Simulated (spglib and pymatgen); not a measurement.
Space group P4/mmm (No. 123); a = 4.252 Å, b = 4.252 Å, c = 7.981 Å, α = 90.00°, β = 90.00°, γ = 90.00°

| atom | site | symmetry | x | y | z |
|---|---|---|---|---|---|
| Er | 2g | 4mm | 0.0000 | 0.0000 | 0.2598 |
| B | 1c | 4/mmm | 0.5000 | 0.5000 | 0.0000 |
| Pd | 2h | 4mm | 0.5000 | 0.5000 | 0.2615 |
| Pd | 2f | mmm. | 0.0000 | 0.5000 | 0.0000 |
| Pd | 2e | mmm. | 0.0000 | 0.5000 | 0.5000 |

Problem. Do the factor-group analysis of the Γ-point phonons.

Solution. Point group 4/mmm, 9 atoms in the primitive cell, 27 modes. Γ = 2A1g + 2Eg + 5A2u + 2B2u + 7Eu. Acoustic: A2u + Eu. IR active: 4A2u + 6Eu. Raman active: 2A1g + 2Eg. Silent: 2B2u. (Labels as in phonopy's character tables, standard setting.)

Coordinates from mp-1225046 of the Materials Project (computed, not measured). (spglib and pymatgen; tolerance 0.01 Å.)
